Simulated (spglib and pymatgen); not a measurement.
Space group P2₁/c (No. 14); a = 5.590 Å, b = 5.823 Å, c = 9.728 Å, α = 90.00°, β = 124.98°, γ = 90.00°

```tsv
atom	site	symmetry	x	y	z
La	4e	1	0.2660	0.0595	0.2510
Zn	2b	-1	0.5000	0.5000	0.5000
Ir	2c	-1	0.0000	0.0000	0.5000
O	4e	1	0.1507	0.4719	0.2465
O	4e	1	0.3472	0.3022	0.0502
O	4e	1	0.2421	0.7911	0.0519
```

### Question
Decompose the zone-centre vibrations into irreducible representations and say which are IR or Raman active.

### Answer
Point group 2/m, 20 atoms in the primitive cell, 60 modes. Γ = 12Ag + 12Bg + 18Au + 18Bu. Acoustic: Au + 2Bu. IR active: 17Au + 16Bu. Raman active: 12Ag + 12Bg. Silent: none. (Labels as in phonopy's character tables, standard setting.)

### Question
State what symmetry allows for the dielectric, piezoelectric and elastic tensors.

### Answer
| Item | Result |
|---|---|
| Point group | 2/m |
| Centre of inversion | yes |
| Chiral (Sohncke) group | no |
| Spontaneous polarisation | forbidden |
| Dielectric tensor | 4 independent; non-zero ε11, ε22, ε33, ε13 |
| Piezoelectric tensor | all zero |
| Elastic tensor | 13 independent; non-zero C11, C12, C13, C15, C22, C23, C25, C33, C35, C44, C46, C55, C66 |

(Cartesian frame: b along y, a along x; Voigt indices.)

The structure is the DFT-relaxed one (GGA, GGA+U or r2SCAN) of Materials Project entry mp-6152. Analysis: spglib and pymatgen, 0.01 Å.
